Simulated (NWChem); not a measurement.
System meant: C6H13O, doublet; SMILES CC(C)C[C](O)C

The following NWChem deck was run.

```
start job
memory heap 200 mb stack 900 mb global 1100 mb
geometry units angstroms noautoz
  C      0.869161    -1.872515     0.882778
  C     -0.041324    -1.316678    -0.161645
  O     -0.612327    -2.215791    -1.040522
  C      0.186743     0.024059    -0.782690
  C      0.227098     1.214650     0.197326
  C      0.571262     2.511587    -0.543485
  C     -1.086135     1.347512     0.975969
  H      1.110532    -1.115781     1.655409
  H      1.846220    -2.229525     0.459993
  H      0.410988    -2.739987     1.408760
  H     -0.647128    -3.085324    -0.599662
  H     -0.620837     0.189950    -1.529716
  H      1.141499     0.020671    -1.374843
  H      1.043894     1.022239     0.931041
  H      0.640709     3.370930     0.154189
  H     -0.209633     2.754083    -1.295766
  H      1.538142     2.430447    -1.081516
  H     -1.337502     0.404558     1.502521
  H     -1.034269     2.164838     1.724132
  H     -1.927404     1.574386     0.286385
end
basis spherical
  C library def2-svp
  O library def2-svp
  H library def2-svp
end
dft
  odft
  mult 2
  xc xpbe96 cpbe96
  iterations 4
  mulliken
end
task dft energy
```

End of the output:

```
     --------------------------
     Expectation value of S2:
     --------------------------
      <S2> =      0.7524 (Exact =     0.7500)

 center of mass
 --------------
 x =  -0.04680272 y =   0.09791829 z =  -0.02913858

 moments of inertia (a.u.)
 ------------------
        1305.986408335918           0.000000000000           0.000000000000
           0.000000000000         423.583074648942           0.000000000000
           0.000000000000           0.000000000000        1360.264896446909

     Multipole analysis of the density
     ---------------------------------

     L   x y z        total         alpha         beta         nuclear
     -   - - -        -----         -----         ----         -------
     0   0 0 0     -0.000000    -29.000000    -28.000000     57.000000

     1   1 0 0      0.402915      0.238539      0.164376      0.000000
     1   0 1 0      0.352002     -1.074126      1.426127      0.000000
     1   0 0 1      0.218365      0.183360      0.035005     -0.000000

     2   2 0 0    -35.523748    -95.943775    -93.843508    154.263535
     2   1 1 0      1.714681     -5.373668     -5.562688     12.651037
     2   1 0 1     -0.055084      1.247088      0.942869     -2.245041
     2   0 2 0    -30.288126   -349.592862   -340.973117    660.277853
     2   0 1 1     -0.106081     -3.733064     -4.006318      7.633301
     2   0 0 2    -35.167780    -80.729143    -77.626736    123.188098

 ------------------------------------------------------------------------
 dft energy failed                                                                                  0
 ------------------------------------------------------------------------
 ------------------------------------------------------------------------
  current input line :
    37: task dft energy
 ------------------------------------------------------------------------
 ------------------------------------------------------------------------
 This type of error is most commonly associated with calculations not reaching convergence criteria
 ------------------------------------------------------------------------
 For more information see the NWChem manual at https://nwchemgit.github.io

0:dft energy failed:Received an Error in Communication
```

### Question
What is wrong, and how is it mended?

### Answer
The run did not converge; its last values are not results. Cause: the SCF was allowed too few iterations. This input runs:
```
start job
memory heap 200 mb stack 900 mb global 1100 mb
geometry units angstroms noautoz
  C      0.869161    -1.872515     0.882778
  C     -0.041324    -1.316678    -0.161645
  O     -0.612327    -2.215791    -1.040522
  C      0.186743     0.024059    -0.782690
  C      0.227098     1.214650     0.197326
  C      0.571262     2.511587    -0.543485
  C     -1.086135     1.347512     0.975969
  H      1.110532    -1.115781     1.655409
  H      1.846220    -2.229525     0.459993
  H      0.410988    -2.739987     1.408760
  H     -0.647128    -3.085324    -0.599662
  H     -0.620837     0.189950    -1.529716
  H      1.141499     0.020671    -1.374843
  H      1.043894     1.022239     0.931041
  H      0.640709     3.370930     0.154189
  H     -0.209633     2.754083    -1.295766
  H      1.538142     2.430447    -1.081516
  H     -1.337502     0.404558     1.502521
  H     -1.034269     2.164838     1.724132
  H     -1.927404     1.574386     0.286385
end
basis spherical
  C library def2-svp
  O library def2-svp
  H library def2-svp
end
dft
  odft
  mult 2
  xc xpbe96 cpbe96
  iterations 150
  mulliken
end
task dft energy
```
It converges to -310.99636 Ha (PBE/def2-SVP, spin-unrestricted).
